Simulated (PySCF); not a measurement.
Gas-phase reaction: Al2O2 + H2O2 + 2 H2O = 2 Al(OH)3

Computed with PySCF and rigid-rotor harmonic-oscillator thermochemistry at 1 bar. S°(298 K) at PBE0/def2-TZVP differs from the NASA 1993 table for Al2O2 (-11 J/mol/K), H2O2 (-8 J/mol/K); whether the harmonic model or the table's entry is off was not settled. † marks an energy on the PBE0/def2-TZVP geometry and frequencies. MP2 and CCSD(T) freeze the core. All species are closed-shell singlets. No R ln 2 is added for the mirror-image form of H2O2. Al(OH)3: computed as isolated molecules; such fragments, hydroxides, amides, oligomers or adducts are transient or little studied in the gas. MP2 isn't extrapolated to the basis-set limit; its ΔH°(298 K) is -991.7 kJ in def2-SVP and -1002.5 kJ in def2-TZVPP. CCSD(T) isn't extrapolated to the basis-set limit; its ΔH°(298 K) is -942.5 kJ in def2-SVP and -968.6 kJ in def2-TZVPP. The harmonic model lacks anharmonicity and excited electronic states, which grow with temperature; levels with a mode under 35 cm⁻¹ are left out. Strong static correlation: Al2O2. Internal rotation in H2O2 is treated as a harmonic vibration of one conformer, which makes the entropy rough. Warning, large T1 diagnostic: Al2O2 (CCSD(T)/def2-SVP†, CCSD(T)/def2-TZVPP†).

ΔH° and ΔS° at 298 K: BLYP/def2-TZVP† -900 kJ, -266 J/K; CCSD(T)/def2-SVP† -943 kJ, -266 J/K; CCSD(T)/def2-TZVPP† -969 kJ, -266 J/K; MP2/def2-SVP† -992 kJ, -266 J/K; PBE0/def2-QZVP† -973 kJ, -266 J/K; PBE0/def2-SVP† -975 kJ, -266 J/K.

### Question
With the heat capacities included, give log10 K (1 bar) at 500, 600, 800, 1400, 1600 K from BLYP/def2-TZVP†, CCSD(T)/def2-SVP†, CCSD(T)/def2-TZVPP†, MP2/def2-SVP†, PBE0/def2-QZVP†, PBE0/def2-SVP†.

### Answer
| T (K) | BLYP/def2-TZVP† | CCSD(T)/def2-SVP† | CCSD(T)/def2-TZVPP† | MP2/def2-SVP† | PBE0/def2-QZVP† | PBE0/def2-SVP† |
|---|---|---|---|---|---|---|
| 500 | 80.3 | 84.7 | 87.5 | 89.9 | 88.0 | 88.2 |
| 600 | 64.8 | 68.5 | 70.7 | 72.7 | 71.1 | 71.3 |
| 800 | 45.5 | 48.2 | 49.9 | 51.4 | 50.3 | 50.4 |
| 1400 | 21.0 | 22.6 | 23.6 | 24.4 | 23.8 | 23.8 |
| 1600 | 17.0 | 18.4 | 19.3 | 20.0 | 19.4 | 19.5 |
